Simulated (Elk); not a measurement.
Convergence series on SrGa2 (P6/mmm, 3 atoms in the cell)

```yaml
crystal:
  lattice:
    - [4.30786, 0.00000, 0.00000]
    - [-2.15393, 3.73072, 0.00000]
    - [0.00000, 0.00000, 4.80054]
  atoms:
    - { symbol: Sr, position: [0.00000, 0.00000, 0.00000] }
    - { symbol: Ga, position: [0.33333, 0.66667, 0.50000] }
    - { symbol: Ga, position: [0.66667, 0.33333, 0.50000] }
```

Computed with PBEsol, all-electron FP-LAPW, Elk's shipped species files, APW+lo basis with extra local orbitals in Elk.

The starting cell comes from a database of computed structures (which also holds hypothetical and non-ambient phases and stackings), without a prior relaxation at this level. Values depend on the basis (sphere radii, cutoffs, local orbitals), which need not be converged.

Held fixed: xctype = 22; stype = 0; swidth = 0.00999582 Ha; ngridk = 5 5 4; gmaxvr = 16 1/bohr; nxlo = 2; lorbcnd = true; rmtscf = 0.92; lmaxi = 2; maxscl = 100.

ΔE is the total energy (no entropy term) per atom less that of the last row (10.61).

The series runs over rgkmax = 4.74; 5.3; 5.81; 6.27; 6.71; 7.12; 7.5; 8.04; 8.55; 9.19; 9.92; 10.61.

Question: From which setting on does the energy stay within 5 meV/atom of the last one?

Answer: From rgkmax = 9.92 on; the one before it is off by 8.5 meV/atom. Only the last setting checks this, so the series should go further.

```csv
rgkmax,ΔE (meV/atom),basis size,iterations
4.74,3096.9,317,15
5.3,1728.9,346,15
5.81,969.3,385,15
6.27,573.5,438,16
6.71,328.7,463,16
7.12,189.7,515,16
7.5,114.0,566,16
8.04,53.4,625,16
8.55,24.4,706,16
9.19,8.5,827,16
9.92,2.0,973,16
10.61,0.00,1143,16
```
